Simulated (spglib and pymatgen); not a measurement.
Space group I4/mmm (No. 139); a = b = 7.2173 Å, c = 4.1249 Å, α = β = γ = 90.00°

```tsv
atom	site	symmetry	x	y	z
Be	8f	..2/m	0.2500	0.2500	0.2500
Be	8i	m2m.	0.0000	0.3483	0.0000
Be	8j	m2m.	0.0000	0.2146	0.5000
Mn	2a	4/mmm	0.0000	0.0000	0.0000
```

Q: List the spots of the zero-order Laue zone for the beam along [110].

A: one of each Friedel pair, out to 0.99 1/Å (kinematic intensities, thin crystal, no double diffraction; above 0.5 % of the strongest):

```
hkl      g (1/Å)  d (Å)  I (%)
-------  -------  -----  -----
1 -1 0     0.196  5.103     15
2 -2 0     0.392  2.552     15
002        0.485  2.062    100
1 -1 2     0.523  1.912    6.8
1 -1 -2    0.523  1.912    6.8
3 -3 0     0.588  1.701     27
2 -2 2     0.623  1.604     18
2 -2 -2    0.623  1.604     18
3 -3 2     0.762  1.312     14
3 -3 -2    0.762  1.312     14
4 -4 0     0.784  1.276     23
004        0.970  1.031     50
5 -5 0     0.980  1.021     12
1 -1 4     0.989  1.011    2.4
1 -1 -4    0.989  1.011    2.4
```

Structure: Materials Project mp-1104792, relaxed with DFT. Analysis: spglib and pymatgen, 0.01 Å.
